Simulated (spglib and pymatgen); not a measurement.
# Ce2Ga5Cu3 in P-4m2

Space group P-4m2 (No. 115); a = b = 4.2387 Å, c = 10.1524 Å, α = β = γ = 90.00°

```tsv
atom	site	symmetry	x	y	z
Ce	2g	2mm.	0.0000	0.5000	0.2576
Ga	2g	2mm.	0.5000	0.0000	0.1350
Ga	2g	2mm.	0.5000	0.0000	0.3817
Ga	1b	-4m2	0.5000	0.5000	0.0000
Cu	1d	-4m2	0.0000	0.0000	0.5000
Cu	1a	-4m2	0.0000	0.0000	0.0000
Cu	1c	-4m2	0.5000	0.5000	0.5000
```

What layers does a cut along (100) meet, and what is the surface unit cell?

Surface mesh 4.239 Å × 10.152 Å, angle 90.0°, area 43.03 Å². The stacking repeats (up to a lateral shift) every 4.239 Å. Layers (atoms within 0.1 Å grouped), per mesh:

```tsv
layer	height (Å)	atoms	gap to next (Å)
1	0.00	Ce Cu Ga3	2.12
2	2.12	Ce Cu2 Ga2	2.12
```

Structure: Materials Project mp-1226949, relaxed with DFT. (spglib and pymatgen; tolerance 0.01 Å.)
